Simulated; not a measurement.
Caution, from a PySCF single point (B3LYP-D3(BJ)/def2-TZVP) at this geometry: the restricted solution is unstable towards spin-unrestricted or complex orbitals, so a lower solution exists and this singlet may not be the ground state. This singlet is an excited state, 0.19 eV above the relaxed triplet at the level frozen-core CCSD(T)/cc-pVTZ // B3LYP-D3(BJ)/def2-TZVP (unnamed code).

These are B3LYP-D3(BJ)/def2-TZVP in unnamed-code values and carry that method's errors. No frequencies were computed at this level.

Input for the unnamed code:
```yaml
crystal:
  periodic: [false, false, false]
  atoms:
    - { symbol: C, position_ang: [0.915683, -0.528382, 0.302207] }
    - { symbol: C, position_ang: [-0.389707, 0.064919, 0.074497] }
    - { symbol: H, position_ang: [1.699499, 0.069775, -0.198883] }
    - { symbol: H, position_ang: [-1.121716, -0.209747, 0.833296] }
    - { symbol: H, position_ang: [-0.64087, -0.522295, -0.824764] }
    - { symbol: H, position_ang: [-0.462888, 1.12573, -0.186353] }
basis:
  gaussian: { orbitals: def2-tzvp }
hamiltonian:
  xc: b3lyp
  dispersion: d3bj
relax:
  max_steps: 150
```

Output:

```
Functional definition: B3LYP
536 factors; their error is unknown
mean field evaluation 1: about -2130.9360 eV, gradient 4.7e1 eV
mean field evaluation 2: about -2129.1092 eV, gradient 5.2e1 eV
mean field evaluation 4: about -2136.1317 eV, gradient 6.8e-1 eV
mean field evaluation 8: about -2136.1187 eV, gradient 4.2e-2 eV
mean field evaluation 16: about -2136.1187 eV, gradient 1.8e-5 eV
mean field -2136.11867303 eV, -78.5009133206 hartree, gradient 1.8e-5 eV, S^2 0.000000; 0 other end points of the search recorded, 0 dependent functions left out
reference -2136.11888399 eV, -78.5009210732 hartree; 8, 8 occupied and 78, 78 virtual orbitals, 536 factors
relax step   1: F+E_penalty+E_count = -2136.22279218 eV  Δ(F+E_penalty+E_count) = +0.000e0 eV  max|allowed force component| = 4.374e-1 eV/Å  Δτ_max = 0.0000 Å  (27 SCF iters, accepted)
these checks for a lower state are left out or cut short: starts, cluster_reference, orbital_swaps, neighbouring_geometries, increment
536 factors; their error is unknown
mean field -2136.13902028 eV, -78.5016610684 hartree, gradient 6.5e-6 eV, S^2 0.000000; 0 other end points of the search recorded, 0 dependent functions left out
reference -2136.13923373 eV, -78.5016689126 hartree; 8, 8 occupied and 78, 78 virtual orbitals, 536 factors
relax step   2: F+E_penalty+E_count = -2136.24324526 eV  Δ(F+E_penalty+E_count) = -2.045e-2 eV  max|allowed force component| = 3.451e-1 eV/Å  Δτ_max = 0.0653 Å  (31 SCF iters, accepted)
these checks for a lower state are left out or cut short: starts, cluster_reference, orbital_swaps, neighbouring_geometries, increment
536 factors; their error is unknown
mean field -2136.14368048 eV, -78.5018323273 hartree, gradient 2.5e-5 eV, S^2 0.000000; 0 other end points of the search recorded, 0 dependent functions left out
reference -2136.14389419 eV, -78.5018401811 hartree; 8, 8 occupied and 78, 78 virtual orbitals, 536 factors
relax step   3: F+E_penalty+E_count = -2136.24800488 eV  Δ(F+E_penalty+E_count) = -4.760e-3 eV  max|allowed force component| = 1.030e-1 eV/Å  Δτ_max = 0.0230 Å  (31 SCF iters, accepted)
these checks for a lower state are left out or cut short: starts, cluster_reference, orbital_swaps, neighbouring_geometries, increment
536 factors; their error is unknown
mean field evaluation 32: about -2136.1598 eV, gradient 3.3e-3 eV
mean field -2136.14497898 eV, -78.5018800463 hartree, gradient 2.3e-5 eV, S^2 0.000000; 0 other end points of the search recorded, 0 dependent functions left out
reference -2136.14519269 eV, -78.5018879000 hartree; 8, 8 occupied and 78, 78 virtual orbitals, 536 factors
relax step   4: F+E_penalty+E_count = -2136.24932558 eV  Δ(F+E_penalty+E_count) = -1.321e-3 eV  max|allowed force component| = 8.550e-2 eV/Å  Δτ_max = 0.0174 Å  (30 SCF iters, accepted)
these checks for a lower state are left out or cut short: starts, cluster_reference, orbital_swaps, neighbouring_geometries, increment
536 factors; their error is unknown
mean field -2136.14571917 eV, -78.5019072480 hartree, gradient 2.5e-5 eV, S^2 0.000000; 0 other end points of the search recorded, 0 dependent functions left out
reference -2136.14593267 eV, -78.5019150939 hartree; 8, 8 occupied and 78, 78 virtual orbitals, 536 factors
relax step   5: F+E_penalty+E_count = -2136.25009426 eV  Δ(F+E_penalty+E_count) = -7.687e-4 eV  max|allowed force component| = 6.800e-2 eV/Å  Δτ_max = 0.0133 Å  (31 SCF iters, accepted)
these checks for a lower state are left out or cut short: starts, cluster_reference, orbital_swaps, neighbouring_geometries, increment
536 factors; their error is unknown
mean field -2136.14598179 eV, -78.5019168990 hartree, gradient 2.4e-5 eV, S^2 0.000000; 0 other end points of the search recorded, 0 dependent functions left out
reference -2136.14619531 eV, -78.5019247456 hartree; 8, 8 occupied and 78, 78 virtual orbitals, 536 factors
relax step   6: F+E_penalty+E_count = -2136.25036558 eV  Δ(F+E_penalty+E_count) = -2.713e-4 eV  max|allowed force component| = 3.150e-2 eV/Å  Δτ_max = 0.0076 Å  (31 SCF iters, accepted)
these checks for a lower state are left out or cut short: starts, cluster_reference, orbital_swaps, neighbouring_geometries, increment
536 factors; their error is unknown
mean field -2136.14581775 eV, -78.5019108708 hartree, gradient 2.4e-5 eV, S^2 0.000000; 0 other end points of the search recorded, 0 dependent functions left out
reference -2136.14603134 eV, -78.5019187198 hartree; 8, 8 occupied and 78, 78 virtual orbitals, 536 factors
relax step   7: F+E_penalty+E_count = -2136.25020691 eV  Δ(F+E_penalty+E_count) = +1.587e-4 eV  max|allowed force component| = 5.569e-2 eV/Å  Δτ_max = 0.0048 Å  (30 SCF iters, rejected (line search))
these checks for a lower state are left out or cut short: starts, cluster_reference, orbital_swaps, neighbouring_geometries, increment
536 factors; their error is unknown
mean field evaluation 64: about -2136.1461 eV, gradient 2.4e-5 eV
mean field -2136.14605823 eV, -78.5019197080 hartree, gradient 2.4e-5 eV, S^2 0.000000; 0 other end points of the search recorded, 0 dependent functions left out
reference -2136.14627178 eV, -78.5019275560 hartree; 8, 8 occupied and 78, 78 virtual orbitals, 536 factors
relax step   8: F+E_penalty+E_count = -2136.25043923 eV  Δ(F+E_penalty+E_count) = -7.365e-5 eV  max|allowed force component| = 9.270e-3 eV/Å  Δτ_max = 0.0023 Å  (30 SCF iters, accepted)
536 factors; their error is unknown
mean field -2136.14605823 eV, -78.5019197080 hartree, gradient 2.4e-5 eV, S^2 0.000000; 1 other end points of the search recorded, 0 dependent functions left out
reference -2136.14627178 eV, -78.5019275560 hartree; 8, 8 occupied and 78, 78 virtual orbitals, 536 factors
Total energy: -2136.25065278 eV, -78.5057634871 hartree
Atom 0 at     0.918559    -0.529780     0.333443 Å, force    -0.003045    -0.003742    -0.001485 eV/Å
Atom 1 at    -0.379102     0.082358     0.121175 Å, force    -0.001182     0.009271    -0.006312 eV/Å
Atom 2 at     1.642604     0.048051    -0.273674 Å, force     0.003343     0.001950    -0.000327 eV/Å
Atom 3 at    -1.169108    -0.218842     0.810376 Å, force     0.000705    -0.001213    -0.002852 eV/Å
Atom 4 at    -0.548903    -0.516526    -0.813965 Å, force     0.000657    -0.000765     0.008099 eV/Å
Atom 5 at    -0.464049     1.134739    -0.177355 Å, force    -0.000478    -0.005499     0.002876 eV/Å
Dipole moment:    -0.259439     0.348820    -0.271261 e Å
```

Cost: very roughly 8 core-seconds.
